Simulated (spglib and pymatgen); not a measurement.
SrEuO2 in R-3m

Space group R-3m, hexagonal axes (No. 166); a = b = 3.615 Å, c = 17.771 Å, α = β = 90.00°, γ = 120.00°

| atom | site | symmetry | x | y | z |
|---|---|---|---|---|---|
| Sr | 3a | -3m | 0.0000 | 0.0000 | 0.0000 |
| Eu | 3b | -3m | 0.0000 | 0.0000 | 0.5000 |
| O | 6c | 3m | 0.0000 | 0.0000 | 0.2483 |

Task: Decompose the zone-centre vibrations into irreducible representations and say which are IR or Raman active.

Result: Point group -3m, 4 atoms in the primitive cell, 12 modes. Γ = A1g + Eg + 3A2u + 3Eu. Acoustic: A2u + Eu. IR active: 2A2u + 2Eu. Raman active: A1g + Eg. Silent: none. (Labels as in phonopy's character tables, standard setting.)

Task: Can this crystal be polar, piezoelectric or chiral, and how many independent tensor components has it?

Result: 
| Quantity | Value |
|---|---|
| Point group | -3m |
| Centre of inversion | yes |
| Chiral (Sohncke) group | no |
| Spontaneous polarisation | forbidden |
| Dielectric tensor | 2 independent; non-zero ε11, ε22, ε33 |
| Piezoelectric tensor | all zero |
| Elastic tensor | 6 independent; non-zero C11, C12, C13, C14, C22, C23, C24, C33, C44, C55, C56, C66 |

(Cartesian frame: a along x, b in the xy plane; Voigt indices.)

The structure is the DFT-relaxed one (GGA, GGA+U or r2SCAN) of Materials Project entry mp-755714. Worked out with spglib and pymatgen to 0.01 Å.
